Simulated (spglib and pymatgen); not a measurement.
## CsSb2F7: a form to analyse

```xyz
20
Lattice="9.6510 -3.3907 0.0000 9.6510 3.3907 0.0000 -0.0300 0.0000 5.4538" Properties=species:S:1:pos:R:3 pbc="T T T"
Cs     4.8255     1.6953     0.0000
Cs     4.8105    -1.6953     2.7269
Sb     8.0767     1.8108     2.5579
Sb    11.1952    -1.8108     2.8958
Sb    11.2102     1.8108     0.1690
Sb     8.0617    -1.8108     5.2848
F     11.1767     0.7877     1.8482
F      8.0953    -0.7877     3.6055
F      8.1103     0.7877     0.8787
F     11.1617    -0.7877     4.5751
F      2.5232    -0.1346     1.1105
F     16.7487     0.1346     4.3433
F     16.7637    -0.1346     1.6164
F      2.5082     0.1346     3.8374
F     13.0462     1.1325     5.4410
F      6.2258    -1.1325     0.0128
F      6.2108     1.1325     2.7396
F     13.0612    -1.1325     2.7141
F      9.6435     2.8626     1.3634
F      9.6285    -2.8626     4.0903
```

**Question.** Find the space group, the conventional cell and the occupied Wyckoff positions.

**Answer.** Monoclinic, point group 2/m, Pearson symbol mS40; the primitive cell holds 20 atoms. Sites, in one of the equivalent choices of origin:

Space group C2/c (No. 15); a = 19.3019 Å, b = 6.7814 Å, c = 5.4538 Å, α = γ = 90.00°, β = 90.31°

```csv
atom,site,symmetry,x,y,z
Cs,4d,-1,0.2500,0.2500,0.5000
Sb,8f,1,0.0808,0.2330,0.0310
F,8f,1,0.0796,0.3838,0.3389
F,8f,1,0.1310,0.0198,0.2036
F,8f,1,0.3226,0.1670,0.0023
F,4e,2,0.0000,0.0779,0.2500
```

Structure: Materials Project mp-556583, relaxed with DFT. (spglib and pymatgen; tolerance 0.01 Å.)
